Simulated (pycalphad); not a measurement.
CALPHAD calculation (pycalphad, COST 507 light-alloy database (1999)), 1 atm. The data set is of 1999 and partly superseded. Phase fractions are per mole of atoms.

**Question.** Give the equilibrium state of Al-12.8Ta (at.%) at 950 K.

**Answer.** AL3M_D022, fraction 0.512, with 25.0 Ta at.%; liquid, fraction 0.488, with 0.01 Ta at.%.

**Question.** Give the equilibrium state of Al-12.8Ta (at.%) at 875 K.

**Answer.** 
```
T = 875.00 K, P = 101325 Pa, N = 1 mol of atoms
G = -49983 J/mol, H = -613 J/mol, S = 56.42 J/(mol K)  (SER reference)
chemical potentials (J/mol): Al -34409, Ta -156086
phase             fraction      x(Al)      x(Ta)
AL3M_D022           0.5109     0.7500     0.2500
FCC_A1              0.4891     0.9994   0.000586
```

Database names, with the compositions (at.%) that they take in these runs: AL3M_D022: Al 75 Ta 25. FCC_A1 is fcc.
